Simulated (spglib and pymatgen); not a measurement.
Total pair distribution g(r) of the ideal crystal, all pairs weighted alike, broadened by a Gaussian of σ = 0.08 Å:

(r (Å), g(r)): (2.3, 0.00); (2.4, 0.02); (2.5, 0.39); (2.6, 2.00); (2.7, 2.55); (2.8, 1.32); (2.9, 0.91); (3.0, 1.32); (3.1, 2.64); (3.2, 3.10); (3.3, 2.99); (3.4, 1.49); (3.5, 0.82); (3.6, 0.85); (3.7, 0.55); (3.8, 0.38); (3.9, 0.35); (4.0, 0.29); (4.1, 0.33); (4.2, 0.23); (4.3, 0.58); (4.4, 1.05); (4.5, 1.51); (4.6, 1.58); (4.7, 0.60); (4.8, 0.34); (4.9, 0.62); (5.0, 0.52); (5.1, 0.55); (5.2, 0.76); (5.3, 1.18); (5.4, 1.74); (5.5, 2.29); (5.6, 1.85); (5.7, 1.33); (5.8, 1.19); (5.9, 1.13); (6.0, 0.80)

Q: Pick the candidate that matches the pair distribution.
A. CeGa6Pd, P4/mmm (No. 123), a = b = 4.3407 Å, c = 7.8339 Å, α = β = γ = 90.00°
B. Ce2Ga7Pd, P4mm (No. 99), a = b = 4.3286 Å, c = 10.5190 Å, α = β = γ = 90.00°
C. CeGaPd, Pnma (No. 62), a = 7.1456 Å, b = 4.5895 Å, c = 7.6757 Å, α = β = γ = 90.00°
D. SmGa3Pd, I-4m2 (No. 119), a = b = 4.1618 Å, c = 10.7505 Å, α = β = γ = 90.00°

A: C, CeGaPd, Pnma (No. 62), a = 7.1456 Å, b = 4.5895 Å, c = 7.6757 Å, α = β = γ = 90.00°

Other candidates: Ce2Ga7Pd, DFT-relaxed, Materials Project mp-1226980; CeGa6Pd, DFT-relaxed, Materials Project mp-580215; SmGa3Pd, DFT-relaxed, Materials Project mp-1219024.

Structure: Materials Project mp-1102053, relaxed with DFT. Analysis: spglib and pymatgen, 0.01 Å.
